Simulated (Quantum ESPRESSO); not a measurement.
# Worked example: self-consistent single point of Mg2Zn (P1, 6 atoms in the cell) in Quantum ESPRESSO

Computed with PBEsol, GBRV 1.5 ultrasoft (PBESOL) pseudopotentials (plane waves; Quantum ESPRESSO).

Input as run:

```fortran
&CONTROL
  calculation = 'scf',
  prefix = 'Mg2Zn',
  outdir = './out',
  pseudo_dir = './',
  tprnfor = .true.,
  tstress = .true.,
/
&SYSTEM
  ibrav = 0,
  nat = 6,
  ntyp = 2,
  ecutwfc = 50,
  ecutrho = 250,
  occupations = 'smearing',
  smearing = 'fermi-dirac',
  degauss = 0.0073499,
/
&ELECTRONS
  conv_thr = 1.0d-9,
/
ATOMIC_SPECIES
Mg    24.3050  mg_pbesol_v1.4.uspp.F.UPF
Zn    65.3800  zn_pbesol_v1.uspp.F.UPF
ATOMIC_POSITIONS {angstrom}
Mg    0.91879321    1.52815955    5.23924443
Mg   -1.62452273    0.00806149    5.26985263
Mg    0.84080784   -1.50744425    5.21729645
Mg   -0.00194474   -0.03172581    7.91114380
Zn   -0.04598345    0.04317469    2.67427369
Zn   -0.08715270   -0.04022668   13.17243097
K_POINTS {automatic}
4 4 4  0 0 0
CELL_PARAMETERS {angstrom}
   2.57581500     1.48714700     5.26456700
  -2.57581500     1.48714700     5.26456700
   0.00000000    -2.97429500     5.26456700
```

Log, with long lists cut:

```
     G-vector sticks info
     --------------------
     sticks:   dense  smooth     PW     G-vecs:    dense   smooth      PW
     Sum        2001    1599    463                54555    39009    6181

     bravais-lattice index     =            0
     lattice parameter (alat)  =      11.4265  a.u.
     unit-cell volume          =     816.5432 (a.u.)^3
     number of atoms/cell      =            6
     number of atomic types    =            2
     number of electrons       =        80.00
     number of Kohn-Sham states=           48
     kinetic-energy cutoff     =      50.0000  Ry
     charge density cutoff     =     250.0000  Ry
     scf convergence threshold =      1.0E-09
     mixing beta               =       0.7000
     number of iterations used =            8  plain     mixing
     Exchange-correlation= SLA  PW   PSX  PSC
                           (   1   4  10   8   0   0   0)

     crystal axes: (cart. coord. in units of alat)
               a(1) = (   0.425990   0.245945   0.870657 )
               a(2) = (  -0.425990   0.245945   0.870657 )
               a(3) = (   0.000000  -0.491891   0.870657 )

     reciprocal axes: (cart. coord. in units 2 pi/alat)
               b(1) = (  1.173737  0.677658  0.382853 )
               b(2) = ( -1.173737  0.677658  0.382853 )
               b(3) = (  0.000000 -1.355315  0.382853 )

     ./mg_pbesol_v1.4.uspp.F.UPF
     Pseudo is Ultrasoft, Zval = 10.0
     Using radial grid of  821 points,  7 beta functions with:
     Q(r) pseudized with  8 coefficients,  rinner =    1.200   1.200   1.200
                                                       1.200   1.200

     ./zn_pbesol_v1.uspp.F.UPF
     Pseudo is Ultrasoft, Zval = 20.0
     Using radial grid of  943 points,  6 beta functions with:
     Q(r) pseudized with  8 coefficients,  rinner =    1.100   1.100   1.100
                                                       1.100   1.100

     atomic species   valence    mass     pseudopotential
     Mg               10.00    24.30500     Mg( 1.00)
     Zn               20.00    65.38000     Zn( 1.00)

     No symmetry found

   Cartesian axes

     site n.     atom                  positions (alat units)
         1        Mg     tau(   1) = (   0.1519505   0.2527279   0.8664692  )
         2        Mg     tau(   2) = (  -0.2686645   0.0013332   0.8715312  )
         3        Mg     tau(   3) = (   0.1390533  -0.2493020   0.8628394  )
         4        Mg     tau(   4) = (  -0.0003216  -0.0052468   1.3083494  )
         5        Zn     tau(   5) = (  -0.0076048   0.0071403   0.4422729  )
         6        Zn     tau(   6) = (  -0.0144134  -0.0066527   2.1784640  )

     number of k points=    36  Fermi-Dirac smearing, width (Ry)=  0.0073
                       cart. coord. in units 2pi/alat
        k(    1) = (   0.0000000   0.0000000   0.0000000), wk =   0.0312500
        k(    2) = (   0.0000000  -0.3388288   0.0957131), wk =   0.0625000
        k(    3) = (   0.0000000   0.6776576  -0.1914263), wk =   0.0312500
   [... 33 lines left out ...]

     Dense  grid:    54555 G-vectors     FFT dimensions: (  60,  60,  60)

     Smooth grid:    39009 G-vectors     FFT dimensions: (  54,  54,  54)

     Initial potential from superposition of free atoms

     starting charge      78.7988, renormalised to      80.0000

     Self-consistent Calculation

     iteration #  1     ecut=    50.00 Ry     beta= 0.70
     Davidson diagonalization with overlap
     ethr =  1.00E-02,  avg # of iterations =  5.8

     total energy              =   -1418.23605466 Ry
     estimated scf accuracy    <       6.53372803 Ry

     iteration #  2     ecut=    50.00 Ry     beta= 0.70
     Davidson diagonalization with overlap
     ethr =  8.17E-03,  avg # of iterations =  3.0

     total energy              =   -1421.27521103 Ry
     estimated scf accuracy    <      15.59865667 Ry

     iteration #  3     ecut=    50.00 Ry     beta= 0.70
     Davidson diagonalization with overlap
     ethr =  8.17E-03,  avg # of iterations =  2.0

     total energy              =   -1422.94131578 Ry
     estimated scf accuracy    <       1.00746293 Ry

   [... 8 blocks of this kind left out ...]

     iteration # 12     ecut=    50.00 Ry     beta= 0.70
     Davidson diagonalization with overlap
     ethr =  2.57E-11,  avg # of iterations =  2.0

     total energy              =   -1422.93901991 Ry
     estimated scf accuracy    <          3.1E-09 Ry

     iteration # 13     ecut=    50.00 Ry     beta= 0.70
     Davidson diagonalization with overlap
     ethr =  3.88E-12,  avg # of iterations =  2.1

     End of self-consistent calculation

          k = 0.0000 0.0000 0.0000 (  4823 PWs)   bands (ev):

  -118.5037-118.4985 -72.8194 -72.8160 -72.8141 -72.8117 -72.8101 -72.8046
   -68.3928 -68.2764 -68.2694 -68.2608 -35.3599 -35.3527 -35.3517 -35.2581
   -35.2506 -35.2471 -35.2390 -35.2380 -35.2306 -35.2214 -35.2101 -35.2080
    -0.5654   0.0951   0.1814   0.2127   0.2263   0.2436   0.2604   0.2738
     0.3530   0.3669   0.3845   4.9680   5.0195   6.9080   7.3781   7.5087
     7.5530   7.9074   8.1769   8.6783   9.3381   9.4488   9.6931  10.6984

          k = 0.0000-0.3388 0.0957 (  4865 PWs)   bands (ev):

  -118.5037-118.4985 -72.8194 -72.8161 -72.8141 -72.8118 -72.8103 -72.8047
   -68.3928 -68.2758 -68.2697 -68.2610 -35.3598 -35.3527 -35.3516 -35.2626
   -35.2542 -35.2382 -35.2371 -35.2312 -35.2283 -35.2219 -35.2192 -35.2105
    -0.0908   0.1157   0.1557   0.1635   0.1688   0.2188   0.3317   0.3461
     0.3707   0.3811   0.3957   4.0353   4.6910   6.1925   6.4555   6.5384
     6.8562   7.5000   8.1830   9.4895  10.0668  11.6016  12.1187  12.5228

   [... 34 blocks of this kind left out ...]

     the Fermi energy is     7.3015 ev

!    total energy              =   -1422.93901991 Ry
     estimated scf accuracy    <          6.5E-12 Ry
     smearing contrib. (-TS)   =      -0.00498820 Ry
     internal energy E=F+TS    =   -1422.93403171 Ry

     The total energy is F=E-TS. E is the sum of the following terms:
     one-electron contribution =   -1289.69093590 Ry
     hartree contribution      =     644.34734772 Ry
     xc contribution           =    -149.76387914 Ry
     ewald contribution        =    -627.82656439 Ry

     convergence has been achieved in  13 iterations

     Forces acting on atoms (cartesian axes, Ry/au):

     atom    1 type  1   force =    -0.00266684   -0.00992220    0.00514470
     atom    2 type  1   force =    -0.01573211    0.00409850   -0.00045300
     atom    3 type  1   force =     0.01172566    0.00428702    0.00181053
     atom    4 type  1   force =    -0.00121981    0.00441501   -0.00310386
     atom    5 type  2   force =     0.00257044   -0.00345356   -0.00500038
     atom    6 type  2   force =     0.00532266    0.00057522    0.00160200

     Total force =     0.025711     Total SCF correction =     0.000007

          total   stress  (Ry/bohr**3)                   (kbar)     P=      -18.34
  -0.00002149  -0.00000721   0.00000063           -3.16       -1.06        0.09
  -0.00000721  -0.00001812  -0.00000572           -1.06       -2.67       -0.84
   0.00000063  -0.00000572  -0.00033446            0.09       -0.84      -49.20

   JOB DONE.
```

The run converged in 13 iterations.

The starting cell comes from a database of computed structures (which also holds hypothetical and non-ambient phases and stackings), without a prior relaxation at this level. Its atoms were displaced at random from the sites of space group no. 155.

Cost on one core of a shared machine: roughly 4 min.
